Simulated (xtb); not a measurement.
SiF₃Cl, SMILES F[Si](F)(F)Cl. All values are semi-empirical tight-binding results from xtb (GFN2-xTB unless named), good for trends rather than for accurate numbers. Geometry optimised at GFN2-xTB.

### Question
Estimate the properties. (An estimate is asked for; the answer gives what the named calculation found.)

### Answer

```yaml
point_group_as_xtb_finds_it: C3v
orbital_gap: 8.56 eV
dipole_moment: 1.62 D
zero_point_energy: 6.3 kcal/mol
G − E(el) at 298.15 K (modified RRHO): -12.2 kcal/mol
static polarisability (D4 model): 55.3 bohr³
solvation energy, GFN2-xTB/ALPB(water): 2.3 kcal/mol
solvation energy, GFN2-xTB/ALPB(octanol): 0.3 kcal/mol
```
